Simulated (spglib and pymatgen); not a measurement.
**ScBr2 structure problem**

ScBr2: tetragonal, a = 6.7204 Å, b = 6.7204 Å, c = 3.7555 Å, α = 90.00°, β = 90.00°, γ = 90.00°.

Problem. Give the spacings of the planes (123) and (-1 -1 3) and the angle between them.

Solution. d(123) = 1.156 Å, d(-1 -1 3) = 1.211 Å, angle between normals 36.9°; both lie in the zone [9 -6 1].

Problem. Compute d for (-2 1 3) and (3 -2 0) and their interplanar angle.

Solution. d(-2 1 3) = 1.156 Å, d(3 -2 0) = 1.864 Å, angle between normals 112.4°; both lie in the zone [691].

Problem. Compute d for (1 0 -1) and (3 -2 3) and their interplanar angle.

Solution. d(1 0 -1) = 3.278 Å, d(3 -2 3) = 1.039 Å, angle between normals 119.9°; both lie in the zone [-1 -3 -1].

The structure is the DFT-relaxed one (GGA, GGA+U or r2SCAN) of Materials Project entry mp-862565. (spglib and pymatgen; tolerance 0.01 Å.)
